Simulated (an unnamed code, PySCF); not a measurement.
This unnamed-code input computes a CAM-B3LYP/def2-TZVPD energy:

Input for the unnamed code:
```yaml
crystal:
  periodic: [false, false, false]
  atoms:
    - {symbol: Si, position_ang: [0.09668247, -0.32180154, -0.66804310]}
    - {symbol: Br, position_ang: [-0.28005872, 0.28684177, 1.36653600]}
    - {symbol: O, position_ang: [0.65315036, 1.11873306, -1.61191420]}
    - {symbol: O, position_ang: [-1.18903519, -0.61283859, -1.57120739]}
    - {symbol: O, position_ang: [1.41517202, -1.18977826, -0.91639748]}
    - {symbol: H, position_ang: [0.05565989, 1.52445275, -2.26433038]}
    - {symbol: H, position_ang: [-2.02636728, -0.96279239, -1.24898826]}
    - {symbol: H, position_ang: [1.79833889, -1.81012309, -0.28729231]}
    - {symbol: H, position_ang: [1.58657150, 1.18529247, -1.87939323]}
basis:
  gaussian:
    orbitals: def2-TZVPD
hamiltonian:
  xc: {name: CAM-B3LYP}
total_charge: 1
output: {forces: true}
```

Q: Write an input for the same energy in PySCF and say what it gives.

A: 
```python
from pyscf import gto, scf, dft

mol = gto.M(
    atom='''
    Si    0.09668247   -0.32180154   -0.66804310
    Br   -0.28005872    0.28684177    1.36653600
    O     0.65315036    1.11873306   -1.61191420
    O    -1.18903519   -0.61283859   -1.57120739
    O     1.41517202   -1.18977826   -0.91639748
    H     0.05565989    1.52445275   -2.26433038
    H    -2.02636728   -0.96279239   -1.24898826
    H     1.79833889   -1.81012309   -0.28729231
    H     1.58657150    1.18529247   -1.87939323
    ''',
    basis='def2-tzvpd',
    charge=1,
    spin=0,
    verbose=4,
)

mf = dft.RKS(mol, xc='camb3lyp').density_fit(auxbasis='def2-universal-jkfit')
mf.grids.level = 3
mf.conv_tol = 1e-9
mf.max_cycle = 100
mf.max_memory = 1500
mf.kernel()
if not mf.converged:
    mf = mf.newton()
    mf.kernel(mf.make_rdm1())
mf.analyze()
```
It gives -3091.82061 Eh, and the unnamed code -3091.82051 Eh, a difference of 0.10 mEh, from the treatment of integrals and grids.

It need not be the lowest isomer of its formula.
